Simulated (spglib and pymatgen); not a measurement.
Space group I4/mmm (No. 139); a = b = 4.0304 Å, c = 9.9610 Å, α = β = γ = 90.00°

| atom | site | symmetry | x | y | z |
|---|---|---|---|---|---|
| La | 2a | 4/mmm | 0.0000 | 0.0000 | 0.0000 |
| Co | 4d | -4m2 | 0.0000 | 0.5000 | 0.2500 |
| Si | 4e | 4mm | 0.0000 | 0.0000 | 0.3563 |

Do the factor-group analysis of the Γ-point phonons.

Point group 4/mmm, 5 atoms in the primitive cell, 15 modes. Γ = A1g + B1g + 2Eg + 3A2u + 3Eu. Acoustic: A2u + Eu. IR active: 2A2u + 2Eu. Raman active: A1g + B1g + 2Eg. Silent: none. (Labels as in phonopy's character tables, standard setting.)

Structure: Materials Project mp-5526, relaxed with DFT. Worked out with spglib and pymatgen to 0.01 Å.
